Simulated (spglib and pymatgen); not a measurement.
**Na3Fe2(MoO4)3: one structure**

Space group C2/c (No. 15); a = 12.4207 Å, b = 13.8186 Å, c = 7.3242 Å, α = γ = 90.00°, β = 113.90°

```tsv
atom	site	symmetry	x	y	z
Na	4e	2	0.0000	0.4911	0.2500
Na	4e	2	0.0000	0.2324	0.7500
Na	4a	-1	0.0000	0.0000	0.0000
Fe	8f	1	0.2860	0.1599	0.3705
Mo	8f	1	0.2281	0.3911	0.1270
Mo	4e	2	0.0000	0.2199	0.2500
O	8f	1	0.0415	0.2997	0.4764
O	8f	1	0.3791	0.4157	0.1946
O	8f	1	0.3291	0.1683	0.1116
O	8f	1	0.1500	0.5051	0.1000
O	8f	1	0.1101	0.1318	0.2313
O	8f	1	0.2184	0.3189	0.3279
```

Primitive lattice vectors (Å):
```
 6.2104  -6.9093   0.0000
 6.2104   6.9093   0.0000
-2.9674   0.0000   6.6961
```

Question: Compute the reciprocal basis b1, b2, b3 (a_i·b_j = 2π δ_ij).

Answer: rows in 1/Å:
```
 0.5059  -0.4547   0.2242
 0.5059   0.4547   0.2242
 0.0000   0.0000   0.9383
```

Zone volume 0.4317 Å⁻³.

Question: How many irreducible k-points remain of a Γ-centred 5×5×7 mesh, with time reversal?

Answer: 54 of 175.

Structure: Materials Project mp-542274, relaxed with DFT. (spglib and pymatgen; tolerance 0.01 Å.)
